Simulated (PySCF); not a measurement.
Gas-phase reaction: CCl₄ ⇌ 4 Cl + C

Computed with PySCF and rigid-rotor harmonic-oscillator thermochemistry at 1 bar. Table values come from the NASA 1993 polynomials. † marks an energy on the PBE0/def2-TZVP geometry and frequencies. MP2 freezes the core. Open shells (unrestricted): Cl (multiplicity 2), C (multiplicity 3); the rest are closed-shell singlets. Spin-orbit splitting is ignored; it lowers the true energy and changes the entropy of Cl, C. MP2 isn't extrapolated to the basis-set limit.

PBE/def2-TZVP† gives ΔH°(298 K) = 1385.3 kJ.

Question: What does MP2/def2-SVP† give, and where does the table lie?

Answer: MP2/def2-SVP†: 1232.4 kJ. Table: 1297.7 kJ.
